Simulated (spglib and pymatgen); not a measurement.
# LaNi3Rh2: a form to analyse

The cell below is in an arbitrary setting: basis, origin, orientation and order of atoms are not standard.

```xyz
6
Lattice="4.9011 -0.6727 1.1341 -3.4005 1.4589 5.2882 2.3739 -3.8642 -2.2786" Properties=species:S:1:pos:R:3 pbc="T T T"
La     2.6223    -1.3334     2.3420
Ni     0.1187     0.2279     2.7358
Ni    -1.5284    -0.2676     4.4190
Ni     0.2249    -2.2220     0.8140
Rh    -0.3415    -2.1997     3.2797
Rh     0.9221    -0.6040     4.9861
```

**Question.** Determine the space group and list the independent atoms.

**Answer.** Orthorhombic, point group mmm, Pearson symbol oS12; the primitive cell holds 6 atoms. Sites, in one of the equivalent choices of origin:

Space group Cmmm (No. 65); a = 5.312 Å, b = 8.650 Å, c = 3.987 Å, α = 90.00°, β = 90.00°, γ = 90.00°

| atom | site | symmetry | x | y | z |
|---|---|---|---|---|---|
| La | 2b | mmm | 0.0000 | 0.5000 | 0.0000 |
| Ni | 4i | m2m | 0.0000 | 0.1559 | 0.0000 |
| Ni | 2d | mmm | 0.5000 | 0.5000 | 0.5000 |
| Rh | 4f | ..2/m | 0.2500 | 0.2500 | 0.5000 |

The structure is the DFT-relaxed one (GGA, GGA+U or r2SCAN) of Materials Project entry mp-1222896. By spglib and pymatgen, symprec 0.01 Å.
